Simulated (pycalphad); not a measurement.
An equivalent pycalphad script:

```python
from pycalphad import Database, equilibrium, calculate, variables as v
import numpy as np
db = Database('COST507.tdb')
comps = ['AL', 'LI', 'VA']
phases = ['AL2LI3', 'AL4LI9', 'ALLI', 'BCC_A2', 'FCC_A1', 'LIQUID']
eq = equilibrium(db, comps, phases, {v.X('LI'): 0.052, v.T: np.arange(1100, 349, -40), v.P: 101325, v.N: 1}, output=['HM', 'SM'])
```

CALPHAD calculation (pycalphad, COST 507 light-alloy database (1999)), 1 atm. These are 1990s assessments: newer ones move some temperatures and phases. Phase fractions are per mole of atoms. Kinetics are ignored, which matters at the lower temperatures.

Results at three of the temperatures:

```
T = 740.00 K, P = 101325 Pa, N = 1 mol of atoms
G = -29100 J/mol, H = 10818 J/mol, S = 53.94 J/(mol K)  (SER reference)
chemical potentials (J/mol): Al -27287, Li -62153
phase             fraction      x(Al)      x(Li)
FCC_A1              1.0000     0.9480     0.0520
```

```
T = 660.00 K, P = 101325 Pa, N = 1 mol of atoms
G = -24917 J/mol, H = 8474 J/mol, S = 50.59 J/(mol K)  (SER reference)
chemical potentials (J/mol): Al -23176, Li -56649
phase             fraction      x(Al)      x(Li)
FCC_A1              1.0000     0.9480     0.0520
```

```
T = 460.00 K, P = 101325 Pa, N = 1 mol of atoms
G = -15831 J/mol, H = 2321 J/mol, S = 39.46 J/(mol K)  (SER reference)
chemical potentials (J/mol): Al -14040, Li -48491
phase             fraction      x(Al)      x(Li)
FCC_A1              0.9287     0.9802     0.0198
ALLI                0.0713     0.5280     0.4720
```

Changes of the phase set, refined by bisection:

```csv
T (°C),phases above,phases below
659.2,LIQUID,FCC_A1 + LIQUID
657.6,FCC_A1 + LIQUID,FCC_A1
320.1,FCC_A1,ALLI + FCC_A1
```

Database names, with the compositions (at.%) that they take in these runs: ALLI: Al 52 Li 47. FCC_A1 is fcc.
